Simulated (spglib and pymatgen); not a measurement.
Dy(SiRu)2: tetragonal, a = 4.1630 Å, b = 4.1630 Å, c = 9.5192 Å, α = 90.00°, β = 90.00°, γ = 90.00°.

Problem. Give the spacings of the planes (332) and (2 3 -2) and the angle between them.

Solution. d(332) = 0.961 Å, d(2 3 -2) = 1.122 Å, angle between normals 27.7°; both lie in the zone [-12 10 3].

Problem. Compute d for (-1 2 2) and (102) and their interplanar angle.

Solution. d(-1 2 2) = 1.734 Å, d(102) = 3.133 Å, angle between normals 94.2°; both lie in the zone [2 2 -1].

Problem. Give the spacings of the planes (3 -2 -1) and (312) and the angle between them.

Solution. d(3 -2 -1) = 1.146 Å, d(312) = 1.269 Å, angle between normals 56.3°; both lie in the zone [-1 -3 3].

Structure: Materials Project mp-4177, relaxed with DFT. Analysis: spglib and pymatgen, 0.01 Å.
